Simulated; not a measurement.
## What a tighter setting buys: basis.ecutwfc, HfO₂ (P1, 12 atoms in the cell)

Cell: a = 5.2415 Å, b = 5.0502 Å, c = 5.0592 Å, α = 90.00°, β = 90.00°, γ = 90.00°.

Method: PBE, PAW files (plane waves).

Base settings: basis.ecutwfc = 420 eV; kpoints.mp_grid.grid = 4 5 5; hamiltonian.xc = pbe; hamiltonian.pseudopotentials = {kind: paw} (the program's default PAW files); scf.occupations.method = cold; scf.occupations.width = 0.1 eV.

Misses are taken against the tightest run, 840 eV, which need not be fully converged itself. The energy is the free energy per atom.

The count of work is k-points × plane waves × bands × iterations; it is no time, and leaves out set-up, grids and terms that scale otherwise. Core times come from one kind of shared machine and are given to one figure; runs under 30 s give none.

The program's pressure holds its estimate of the finite-basis (Pulay) stress, which hides part of the cutoff error; the uncorrected pressure shows it.

The starting cell was generated: these elements placed on a structure prototype, without a prior relaxation; it need not be a known phase or ordering of this composition. Its atoms were displaced at random from the sites of space group no. 29. In the base run, with a pressure of about 6 GPa the cell is away from its equilibrium volume at this level. In the base run, forces exceed 1 eV/Å. The program's pressure includes its estimate of the finite-basis (Pulay) stress.

The runs (basis.ecutwfc): 170 eV | 210 eV | 250 eV | 295 eV | 335 eV | 380 eV | 420 eV | 485 eV | 545 eV | 630 eV | 735 eV | 840 eV.

Question: Which is the coarsest setting among those run that, with all tighter ones, holds the energy within 20 meV/atom of the reference, and what does it save?

Answer: 380 eV, off by 17 meV/atom; its saving against the reference is no more than about a factor of 2 in time.

Question: Which is the coarsest setting among those run that, with all tighter ones, holds the energy within 5 meV/atom of the reference, and what does it save?

Answer: 420 eV, off by 4.0 meV/atom; it needs 0.35 of the reference's count of work and about 0.5 of the reference's time.

Question: What does the step from 210 eV to 335 eV buy?

Answer: It takes the miss in the energy from 4000 to 80 meV/atom, for 2.2 times the count of work.

| basis.ecutwfc | energy less reference (meV/atom) | pressure less reference (GPa) | largest difference in the force on any atom (eV/Å) | uncorrected pressure less reference (GPa) | count of work / reference | core time / reference (rough) |
|---|---|---|---|---|---|---|
| 170 eV | 11597.88 | 2.50 | 2.200 | -512.21 | 0.071 | – |
| 210 eV | 3954.33 | 4.42 | 0.362 | -212.43 | 0.095 | – |
| 250 eV | 1245.94 | 2.37 | 0.408 | -88.86 | 0.14 | – |
| 295 eV | 295.26 | -0.66 | 0.190 | -27.88 | 0.19 | – |
| 335 eV | 80.12 | -0.41 | 0.066 | -8.87 | 0.21 | – |
| 380 eV | 16.97 | 0.00 | 0.014 | -2.21 | 0.30 | 0.5 |
| 420 eV | 4.04 | 0.05 | 0.002 | -0.44 | 0.35 | 0.5 |
| 485 eV | 1.42 | 0.03 | 0.001 | 0.04 | 0.44 | 0.6 |
| 545 eV | 1.07 | 0.02 | 0.001 | 0.03 | 0.48 | 0.6 |
| 630 eV | 0.62 | 0.01 | 0.000 | 0.03 | 0.60 | 0.6 |
| 735 eV | 0.40 | 0.01 | 0.000 | 0.03 | 0.75 | 0.8 |
| 840 eV | 0.00 | 0.00 | 0.000 | 0.00 | 1.0 | 1 |

Keys are those of the program.
